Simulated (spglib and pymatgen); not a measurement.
**Tm3(Al3Ru)4 structure problem**

An unreduced description of a crystal follows.

```xyz
38
Lattice="-8.7278 0.0000 9.4422 4.3639 -7.5584 0.0000 4.3639 -7.5584 9.4422" Properties=species:S:1:pos:R:3 pbc="T T T"
Al    -2.8737    -3.7688     7.0315
Al     2.2254    -5.8638     5.4017
Al    -2.0224    -8.3163    13.3824
Al     4.4653   -12.1959    10.1228
Al     0.1015    -7.0901     7.0315
Al     0.1015    -9.5425    14.8438
Al     3.0767   -10.4112    11.7526
Al     1.4901    -2.8528     2.3104
Al     4.4653    -8.0060     2.3104
Al     0.1015    -7.0901    11.7526
Al     2.2254    -8.3163    10.1228
Al     4.4654    -9.6095     9.2916
Al    -2.0224    -8.3163    10.1228
Al     0.1015    -9.5425     8.6613
Al     4.4654    -9.6095     4.7714
Al    -2.0224    -5.8638     8.6613
Al     2.3414   -13.4222    14.8438
Al    -1.2872   -11.3272    16.4737
Al     0.1015   -12.1290    14.0127
Al     2.2254    -8.3163     3.9402
Al    -4.2624    -4.5705     9.4925
Al     0.1015   -13.7324    16.4737
Al     6.5893   -13.4222     8.6613
Al     0.1015    -4.6375     3.9402
Ru    -2.0804    -3.3108     4.6709
Ru    -4.2623    -7.0901    14.1131
Ru     0.1015    -7.0901     9.3920
Ru    -2.0804   -10.8693    14.1131
Ru     0.1015    -7.0901     4.6709
Ru     2.2835   -10.8693     9.3920
Ru    -4.2623    -7.0901     9.3920
Ru    -6.4443    -3.3108     9.3920
Tm    -2.4325    -5.6270    11.7526
Tm     0.1015    -4.1640     7.0315
Tm     2.6355    -5.6270     2.3104
Tm     0.1015   -10.0159    11.7526
Tm     2.6354    -8.5530     7.0315
Tm    -2.4324    -8.5530    16.4737
```

Q: Reduce this cell to its standard setting and name the space group.

A: Hexagonal, point group 6/mmm, Pearson symbol hP38; the primitive cell holds 38 atoms. Sites, in one of the equivalent choices of origin:

Space group P6₃/mmc (No. 194); a = b = 8.7277 Å, c = 9.4422 Å, α = β = 90.00°, γ = 120.00°

```tsv
atom	site	symmetry	x	y	z
Tm	6h	mm2	0.1936	0.3871	0.2500
Al	4f	3m.	0.3333	0.6667	0.0106
Al	12k	.m.	0.3245	0.1622	0.0774
Al	6h	mm2	0.5606	0.1212	0.2500
Al	2b	-6m2	0.0000	0.0000	0.2500
Ru	6g	.2/m.	0.5000	0.5000	0.5000
Ru	2a	-3m.	0.0000	0.0000	0.0000
```

Coordinates from mp-1208023 of the Materials Project (computed, not measured). (spglib and pymatgen; tolerance 0.01 Å.)
